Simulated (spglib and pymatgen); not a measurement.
# Zr2Co12P7 in P-6

Space group P-6 (No. 174); a = b = 8.839 Å, c = 3.543 Å, α = β = 90.00°, γ = 120.00°

```tsv
atom	site	symmetry	x	y	z
Zr	1a	-6..	0.0000	0.0000	0.0000
Zr	1d	-6..	0.3333	0.6667	0.5000
Co	3j	m..	0.1028	0.3958	0.0000
Co	3k	m..	0.2302	0.2809	0.5000
Co	3j	m..	0.3919	0.2136	0.0000
Co	3k	m..	0.5347	0.1001	0.5000
P	3k	m..	0.2588	0.0419	0.5000
P	1e	-6..	0.6667	0.3333	0.0000
P	3j	m..	0.0775	0.6282	0.0000
```

**Question.** State what symmetry allows for the dielectric, piezoelectric and elastic tensors.

**Answer.** 
- Point group = -6
- Centre of inversion = no
- Chiral (Sohncke) group = no
- Spontaneous polarisation = forbidden
- Dielectric tensor = 2 independent; non-zero ε11, ε22, ε33
- Piezoelectric tensor = 2 independent; non-zero d11, d12, d16, d21, d22, d26
- Elastic tensor = 5 independent; non-zero C11, C12, C13, C22, C23, C33, C44, C55, C66

(Cartesian frame: a along x, b in the xy plane; Voigt indices.)

Coordinates from mp-972631 of the Materials Project (computed, not measured). By spglib and pymatgen, symprec 0.01 Å.
